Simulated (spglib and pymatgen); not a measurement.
## Sc2AlB2Ir5 structure problem

A powder of Sc2AlB2Ir5 is tetragonal.

Simulated powder pattern, Cu Kα, λ = 1.54184 Å (kinematic, ideal powder, no thermal factors, no anomalous dispersion; the 18 strongest lines at most, above 1 %, up to 2θ = 90°):

| 2θ (°) | I/Imax (%) |
|---|---|
| 21.02 | 37 |
| 29.52 | 100 |
| 29.90 | 53 |
| 34.21 | 55 |
| 36.52 | 51 |
| 39.31 | 90 |
| 40.21 | 25 |
| 42.52 | 93 |
| 42.80 | 47 |
| 45.80 | 63 |
| 49.92 | 51 |
| 52.85 | 34 |
| 61.27 | 23 |
| 70.46 | 29 |
| 71.07 | 22 |
| 74.27 | 22 |
| 75.26 | 27 |
| 78.19 | 45 |

### Question
What lattice and cell parameters give these lines?

### Answer
Centring P, a = b = 9.450 Å, c = 3.026 Å, α = β = γ = 90.00°. Lines: 21.02° (210), 29.52° (001), 29.90° (310), 34.21° (320), 36.52° (211), 39.31° (410), 40.21° (221), 42.52° (311), 42.80° (420), 45.80° (321), 49.92° (411), 52.85° (421), 61.27° (002), 70.46° (710)+(550), 71.07° (541), 74.27° (631), 75.26° (412), 78.19° (711)+(551). The structure behind the pattern has space group P4/mbm (No. 127); the lines alone need not fix it.

The structure is the DFT-relaxed one (GGA, GGA+U or r2SCAN) of Materials Project entry mp-1209025. (spglib and pymatgen; tolerance 0.01 Å.)
